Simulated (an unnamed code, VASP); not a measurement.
**Cross-check of SnTe2 between VASP and the unnamed code**

Wanted: the spread between two codes on one cell, functional and k mesh. Of the first pair: The structure shown is the start of the unnamed-code relaxation below; VASP solves that cell, so the two are compared at the walk's first step.

Method: plane waves, with VASP 6.6.1 beside it; PBEsol, in the unnamed code.

## 1. The starting structure

The cell holds 6 atoms: 2 Sn and 4 Te. Its edges and angles: a = 3.711 Å, b = 6.427 Å, c = 32.576 Å, α = 90.0°, β = 90.0°, γ = 90.0°. It derives from SnTe2. Vacuum lies along c.

## 2. The unnamed code: relaxation, PBEsol

The unnamed code runs on its PAW soft_1 files.

The two programs are compared at the cell with which this relaxation starts, whose forces are those of its first step.

The input, input.yaml:

```yaml
crystal:
  lattice:
    - [3.7108259087, 0.0, 0.0]
    - [0.0, 6.427339012, 0.0]
    - [0.0, 0.0, 32.5758524092]
  atoms:
    - { symbol: Sn, position: [0.0, 0.3333333333, 0.3146246933] }
    - { symbol: Sn, position: [0.5, 0.8333333333, 0.2993270079] }
    - { symbol: Te, position: [0.5, 0.1239897676, 0.377521751] }
    - { symbol: Te, position: [0.0, 0.7093435657, 0.3674036269] }
    - { symbol: Te, position: [0.5, 0.2093435657, 0.2465480742] }
    - { symbol: Te, position: [0.0, 0.6239897676, 0.2364299501] }
  periodic: [true, true, false]
kpoints:
  mp_grid: { grid: [10, 6, 1] }
hamiltonian:
  xc: pbesol
  pseudopotentials: { kind: paw, paw: { folder: soft_1 }, xc_functional: pbe }
scf:
  occupations: { method: methfessel_paxton, width: 0.2 }
output:
  forces: true
  stress: true
  eigenvalues: true
relax:
  adjacent_minimum: "off"
  f_tol: 0.002
  max_steps: 120
  cell: { stress_2d_tol: 0.005 }
```

Launch:

```console
dft run input.yaml --threads 4 --pin off --max-ram 16384MiB --backend cpu --events-out ev --progress --plain --runs-dir out
```

Numbers of over 12 decimals in the logs are rounded to 6 here.

The log of the run:

```text
Engine: dft, aarch64-unknown-linux-gnu
Pseudopotentials: kind: paw
Pseudopotential: Sn, paw, valence charge 14, recommended cutoff 420 eV (normal), soft_1/Sn.paw
Pseudopotential: Te, paw, valence charge 16, recommended cutoff 420 eV (normal), soft_1/Te.paw
Functional definition: PBEsol
  exchange = pbesol_x
  correlation = pbesol_c
Crystal: 6 atoms, lattice volume = 776.958 Å³
Basis set: ecut = 420 eV, 15241 PW (Γ), exchange–correlation on 50×90×450 points (8 copies of the dense FFT grid, shifted against one another)
Bands: 56, of which v1, the nominal top of the filled ones, is band 46 counted from 1 (45 counted from 0)
Symmetry: 4 space group operations
Space group: Pmn21 (ITA 31), of the structure as read, at distance tolerance 9.2e-5 Å
k-points: 24 of 60 (time reversal used)
Non-local potential: Sn, projectors of the file, l = 0: 2, l = 1: 2, l = 2: 2, l = 3: 1
Non-local potential: Te, projectors of the file, l = 0: 2, l = 1: 2, l = 2: 2, l = 3: 1
PAW form: soft (Blöchl's): semilocal exchange-correlation on the pseudo side does not see the compensation charge
PAW frozen core: Sn, regenerated for the run's functional, and the local potential with it (the file was generated under x = pbe(κ = 0.804, μ = 0.219515), c = pbe(β = 0.066725))
PAW frozen core: Te, regenerated for the run's functional, and the local potential with it (the file was generated under x = pbe(κ = 0.804, μ = 0.219515), c = pbe(β = 0.066725))
PAW one-centre angular grid: Sn, 590 points (default); XC on 64 Gauss nodes
PAW one-centre angular grid: Te, 590 points (default); XC on 64 Gauss nodes
Initial density: superposition of atomic densities (neutral atoms: chi_scale 0, normalization atom)
Initial wavefunctions: pseudopotential atomic-orbital guess
Functional: x = pbesol(κ = 0.804, μ = 0.123457), c = pbesol(β = 0.046)
iter 1 solved again at ethr=6.11e-4 eV; its pass at ethr=3.10e-3 eV (dr2=5.62e-1 eV) is discarded
SCF iter   1: F=—  HF=-39505.541959 eV  |F-HF|=—  |Δ(HF+E_count)|=         —  Δρ=6.50e-3  dr2=5.79e-1  ethr=6.11e-4  ⟨swp⟩=1.7  Hψ=10457  notcnv=0
preconditioner: auto → LDOS  [metal: Δε(μ)=0.082 eV  Ē_g=8.302 eV  σ=0.200 eV  W_gap=0.33  n_scr=70 (ndim 8)  ℏωp=7.5 eV  f_vac=0.737  D(μ)=3.99/eV (n_scr^D=8)  β→1.0]
SCF iter   2: F=—  HF=-39505.411133 eV  |F-HF|=—  |Δ(HF+E_count)|=   1.31e-1  S|Δr|=    0.00e0  Δρ=3.06e-3  dr2=1.24e-1  ethr=6.11e-4  ⟨swp⟩=4.2  Hψ=3954  notcnv=0  defer=15
SCF iter   3: F=—  HF=-39505.391176 eV  |F-HF|=—  |Δ(HF+E_count)|=   2.00e-2  S|Δr|=    0.00e0  Δρ=1.32e-3  dr2=2.23e-2  ethr=1.34e-4  ⟨swp⟩=2.6  Hψ=2747  notcnv=0  defer=32
SCF iter   4: F=—  HF=-39505.384834 eV  |F-HF|=—  |Δ(HF+E_count)|=   6.34e-3  S|Δr|=    0.00e0  Δρ=2.79e-4  dr2=9.89e-4  ethr=2.43e-5  ⟨swp⟩=3.0  Hψ=2630  notcnv=0  defer=38
SCF iter   5: F=—  HF=-39505.384416 eV  |F-HF|=—  |Δ(HF+E_count)|=   4.18e-4  S|Δr|=    0.00e0  Δρ=7.68e-5  dr2=1.38e-4  ethr=1.07e-6  ⟨swp⟩=3.3  Hψ=2912  notcnv=0  defer=38
SCF iter   6: F=—  HF=-39505.384395 eV  |F-HF|=—  |Δ(HF+E_count)|=   2.17e-5  S|Δr|=    0.00e0  Δρ=1.72e-5  dr2=5.88e-6  ethr=1.50e-7  ⟨swp⟩=4.0  Hψ=3092  notcnv=0  defer=38
SCF iter   7: F=—  HF=-39505.384232 eV  |F-HF|=—  |Δ(HF+E_count)|=   1.62e-4  S|Δr|=    0.00e0  Δρ=5.25e-6  dr2=2.52e-7  ethr=6.39e-9  ⟨swp⟩=3.7  Hψ=3125  notcnv=0  defer=43
iter 8 did not close the SCF: its close was put off until two iterations running show no level that it waits for move by more than its bar (scf_convergence_deferred on its scf_iter line)
SCF iter   8: F=-39505.384232 eV  HF=-39505.384232 eV  |F-HF|=7.51e-8  |Δ(HF+E_count)|=   7.93e-8  S|Δr|=    0.00e0  Δρ=1.45e-6  dr2=2.42e-8  ethr=1.09e-10  ⟨swp⟩=19.7  Hψ=8152  notcnv=0
iter 9 did not close the SCF: its close was put off until two iterations running show no level that it waits for move by more than its bar (scf_convergence_deferred on its scf_iter line)
SCF iter   9: F=-39505.384232 eV  HF=-39505.384232 eV  |F-HF|=1.01e-8  |Δ(HF+E_count)|=   7.55e-8  S|Δr|=    0.00e0  Δρ=4.89e-7  dr2=2.37e-9  ethr=2.63e-11  ⟨swp⟩=6.5  Hψ=5541  notcnv=0
SCF iter  10: F=-39505.384232 eV  HF=-39505.384232 eV  |F-HF|=2.25e-9  |Δ(HF+E_count)|=   8.79e-9  S|Δr|=    0.00e0  Δρ=1.37e-7  dr2=2.16e-10  ethr=2.58e-12  ⟨swp⟩=4.3  Hψ=4884  notcnv=0
SCF 1 converged in 10 iterations: F = -39505.384232 eV  dr2 = 2.16e-10
  greatest PAW one-centre occupation: 0.998 electrons in one spin orbital (limit 2), on the Te atom at site 4 (counted from 0), in its partial waves of l = 2
relax step   1: F+E_penalty+E_count = -39505.38423224 eV  Δ(F+E_penalty+E_count) = +0.000e0 eV  max|allowed force component| = 2.638e-1 eV/Å  Δτ_max = 0.0000 Å  P = +1.141 N/m  Ω = 776.958 Å³  fix = [c, alpha, beta]  reactions: c +0.000 N/m  (10 SCF iters, dr2 threshold 1.00e-7 eV, accepted)
[...]
relax step  18: F+E_penalty+E_count = -39505.90917923 eV  Δ(F+E_penalty+E_count) = -7.007e-6 eV  max|allowed force component| = 3.408e-4 eV/Å  Δτ_max = 0.0003 Å  P = -0.000 N/m  Ω = 840.357 Å³  energy of the carried Pulay correction = +5.263e-6 eV  fix = [c, alpha, beta]  reactions: c -0.000 N/m  (5 SCF iters, dr2 threshold 1.31e-10 eV, accepted)
[...]
relax step  19: F+E_penalty+E_count = -39505.90917378 eV  Δ(F+E_penalty+E_count) = +5.453e-6 eV  max|allowed force component| = 3.407e-4 eV/Å  Δτ_max = 0.0000 Å  P = -0.000 N/m  Ω = 840.357 Å³  fix = [c, alpha, beta]  reactions: c -0.000 N/m  stress off target by 2.20e-3 N/m on what of the cell is left free  SCF on the basis re-selected at this cell (its energy is not comparable with the rows above)  (10 SCF iters)
basis re-selected at this cell: Δ(F+E_penalty+E_count) = +5.453e-6 eV, ΔP = +0.000 N/m vs the last step (what re-selecting the basis moved, of the pressure what is left beyond the Pulay correction that the steps carried, after the strain that the cell walked since its last selection, with what the two solves' SCF thresholds leave and, on support functions, any second-order correction that the steps lacked; it is no m [...]
SCF converged after 10 iterations
Stability not checked: this state was not tested for a lower state beside it, because cold or Methfessel-Paxton smearing, or corrected tetrahedra, fill the levels in a way that the test cannot read (fill_not_monotonic; see scf.lower_state_search)
Free energy (F): -39505.909174 eV
Harris-Foulkes:  -39505.909174 eV  (|F-HF|=7.28e-11)
Internal energy: -39505.917797 eV  (E = F + TS)
E sigma→0 (E₀):  -39505.911329 eV
Entropy (-TS):   0.008623 eV (1.437 meV/atom)
Fermi energy:    -4.949043 eV
--- Per-component energies (eV) ---
  E_band       = -2514.088602
  E_kinetic    = 1025.548647
  E_local      = -186775.882339  (includes V_loc(G=0)·N_el)
  E_nonlocal   = 565.719733
  E_hartree    = 92733.311857
  E_xc         = -734.356395
  E_vxc        = -566.713160  (∫ρ·V_xc dr)
  E_paw        = -26964.694297  (= ΣΔE_a)
  E_vpaw       = -2229.386094  (= ΣTr[D̂ρ^β])
  E_aug_tail   = 0.000923  (compensation charges beyond the density's cutoff)
  E_ewald      = 80642.365151
  E_core_change = 2.068924  (= ΣΔE_core)
  E_smearing   = 0.008623  (= −TS)
  E_closure    = -0.000000  (closes the sum)
  Σ components = -39505.909174   (vs F -39505.909174, Δ=0.00e0)
--- Forces (eV/Å), atoms counted from 1 ---
  atom   1  Sn     0.00000000     0.00009738     0.00017030
  atom   2  Sn     0.00000000     0.00009738    -0.00017030
  atom   3  Te    -0.00000000     0.00024328    -0.00023055
  atom   4  Te    -0.00000000    -0.00034065     0.00005030
  atom   5  Te    -0.00000000    -0.00034065    -0.00005030
  atom   6  Te    -0.00000000     0.00024328     0.00023055
  max |Σ_I F_I| component: 7.25e-9 eV/Å
--- 2D stress c σ (N/m, compression-positive) ---
       -0.002199      -0.000000      -0.000000
       -0.000000       0.001553      -0.000000
       -0.000000      -0.000000      -0.000000
  P = ½ c Tr σ = -0.0003 N/m
--- Band table (eV; the first three rows and the last of 24) ---
  k-point 0: bands = [... 42 lower, -5.5280, -5.3912, -5.2440, -4.9282, -4.7658, -4.3939, -1.9093 (-1.9093°), -1.8837 (-1.8837°), ... 6 higher]
  k-point 1: bands = [... 42 lower, -5.6255, -5.6216, -5.3327, -4.8982, -4.8632, -4.0762, -2.4050, -2.1184, ... 6 higher]
  k-point 2: bands = [... 42 lower, -6.2407, -5.6343, -5.6023, -5.1098, -4.7597, -3.9952, -2.6516, -2.6322, ... 6 higher]
  k-point 23: bands = [... 42 lower, -6.3961, -6.3961, -5.8239, -5.8239, -4.8048, -4.8048, -3.3609, -3.3609, ... 6 higher]
  ° read free of the cell's end (the report's vacuum.weakly_bound_levels)
--- Relaxed structure (17 steps of the walk, 15 accepted, 2 SCFs on fresh bases) ---
  F+E_penalty+E_count = -39505.90917378 eV   max|allowed force component| = 3.407e-4 eV/Å   (the final SCF, on the basis selected at the relaxed cell)
  cell:  # Å, volume = 840.3569 Å³
    - [4.006261, 1.1358411043284651e-18, 0]
    - [1.967334502049179e-18, 6.439152, 0]
    - [0, 0, 32.5758524092]
  atoms:
    - { symbol: Sn, position: [-2.0199982078185224e-17, 0.294057, 0.332829] }
    - { symbol: Sn, position: [0.5, 0.794057, 0.281123] }
    - { symbol: Te, position: [0.5, 0.143239, 0.387850] }
    - { symbol: Te, position: [1.4700157404397623e-17, 0.729371, 0.349092] }
    - { symbol: Te, position: [0.5, 0.229371, 0.264859] }
    - { symbol: Te, position: [1.0585204326765581e-17, 0.643239, 0.226102] }
```

Elapsed: 12 min, on 4 threads of Arm Neoverse V1, shared host; peak memory 1.9 GiB.

## 3. VASP: single point, PBEsol, start cell, pair 1

The same cell, functional, mesh and smearing now go to VASP, with its own data sets.

Lines of VASP's logs that name or quote its potential files are left out.

The input, INCAR:

```
SYSTEM = SnTe2
PREC = Accurate
ENCUT = 400
EDIFF = 1E-06
NELM = 120
ISMEAR = 1
SIGMA = 0.2
LREAL = .FALSE.
ALGO = Normal
GGA = PS
NBANDS = 32
LORBIT = 11
LWAVE = .FALSE.
LCHARG = .FALSE.
ISIF = 2
LDIPOL = .TRUE.
IDIPOL = 3
DIPOL = 0.5 0.5 0.307
LVHAR = .TRUE.
LASPH = .TRUE.
GGA_COMPAT = .FALSE.
NELMDL = -8
KPAR = 2
```

The input, POSCAR:

```
SnTe2
1.0
    3.7108260000      0.0000000000      0.0000000000
    0.0000000000      6.4273390000      0.0000000000
    0.0000000000      0.0000000000     32.5758520000
Sn Te
2 4
Direct
    0.0000000000      0.3333333204      0.3146247104
    0.5000000000      0.8333333204      0.2993269984
    0.5000000000      0.1239897647      0.3775217606
    0.0000000000      0.7093435946      0.3674036216
    0.5000000000      0.2093435946      0.2465480872
    0.0000000000      0.6239897647      0.2364299482
```

The input, KPOINTS:

```
Automatic mesh
0
Gamma
10 6 1
0 0 0
```

PAW data sets: Sn_d and Te (PBE family, release 64).

Launch:

```console
mpirun -np 2 vasp_std
```

The log of the run:

```text
[banner, memory and clock lines left out]
running    2 mpi-ranks, on    1 nodes
 distrk:  each k-point on    1 cores,    2 groups
 distr:  one band on    1 cores,    1 groups

 POSCAR found type information on POSCAR SnTe
 POSCAR found :  2 types and       6 ions
|                                                                             |
|               ----> ADVICE to this user running VASP <----                  |
|                                                                             |
|     You enforced a specific xc type in the INCAR file but a different       |
|     [... a line on the potential file left out ...]
|     I HOPE YOU KNOW WHAT YOU ARE DOING!                                     |
|                                                                             |

 LDA part: xc-table for (Slater+PW92), standard interpolation
 POSCAR, INCAR and KPOINTS ok, starting setup
 FFT: planning ... GRIDC
 FFT: planning ... GRID_SOFT
 FFT: planning ... GRID
 WAVECAR not read
 entering main loop
       N       E                     dE             d eps       ncg     rms          rms(c)
DAV:   1     0.332091170785E+03    0.33209E+03   -0.18172E+04  2000   0.997E+02
DAV:   2     0.129302005214E+02   -0.31916E+03   -0.31413E+03  2024   0.239E+02
DAV:   3    -0.206990572606E+02   -0.33629E+02   -0.33405E+02  1912   0.944E+01
DAV:   4    -0.220091574861E+02   -0.13101E+01   -0.13058E+01  2096   0.219E+01
DAV:   5    -0.220500662870E+02   -0.40909E-01   -0.40902E-01  2104   0.384E+00
DAV:   6    -0.220520331242E+02   -0.19668E-02   -0.19668E-02  2376   0.764E-01
DAV:   7    -0.220520844914E+02   -0.51367E-04   -0.51366E-04  2296   0.112E-01
DAV:   8    -0.220520870416E+02   -0.25503E-05   -0.25499E-05  2128   0.203E-02    0.114E+01
DAV:   9    -0.219292481832E+02    0.12284E+00   -0.17388E-01  2024   0.315E+00    0.657E+00
DAV:  10    -0.218922932451E+02    0.36955E-01   -0.18786E-01  1776   0.251E+00    0.539E-01
DAV:  11    -0.218923096172E+02   -0.16372E-04   -0.18496E-02  1840   0.862E-01    0.480E-01
DAV:  12    -0.218916484216E+02    0.66120E-03   -0.12346E-03  2080   0.244E-01    0.229E-01
DAV:  13    -0.218912214863E+02    0.42694E-03   -0.12569E-03  1912   0.265E-01    0.564E-02
DAV:  14    -0.218912556407E+02   -0.34154E-04   -0.21918E-04  1864   0.643E-02    0.489E-02
[...]
DAV:  18    -0.218916585276E+02   -0.11713E-03   -0.16029E-05  1512   0.950E-03    0.431E-03
DAV:  19    -0.218916871916E+02   -0.28664E-04   -0.59243E-07  1360   0.260E-03    0.212E-03
DAV:  20    -0.218917727597E+02   -0.85568E-04   -0.35870E-06  1336   0.403E-03    0.257E-03
DAV:  21    -0.218917858294E+02   -0.13070E-04   -0.20139E-07  1312   0.163E-03    0.108E-03
DAV:  22    -0.218917998543E+02   -0.14025E-04   -0.26840E-07  1176   0.114E-03    0.658E-04
DAV:  23    -0.218918024973E+02   -0.26430E-05   -0.36559E-08  1216   0.740E-04    0.326E-04
DAV:  24    -0.218918048151E+02   -0.23179E-05   -0.32379E-08  1096   0.496E-04    0.113E-04
DAV:  25    -0.218918056816E+02   -0.86653E-06   -0.10012E-08  1096   0.323E-04
   1 F= -.21891806E+02 E0= -.21887841E+02  d E =-.118953E-01
```

(Continued in part 2 of 2.)

[Lines on the potential files, build, host, timing and source positions are cut from VASP's logs without a mark.]

[Logs are printed without paths, hosts, clocks, repeated set-up lines and the standing remarks that a program may print on its own settings, such as how far it seeks lower states.]

[Hosts, paths, dates, database ids (printed as entryN), source tags and the programs' standing remarks are cut or masked in the printed files.]

[VASP runs that did not converge can be left out without a line of their own.]
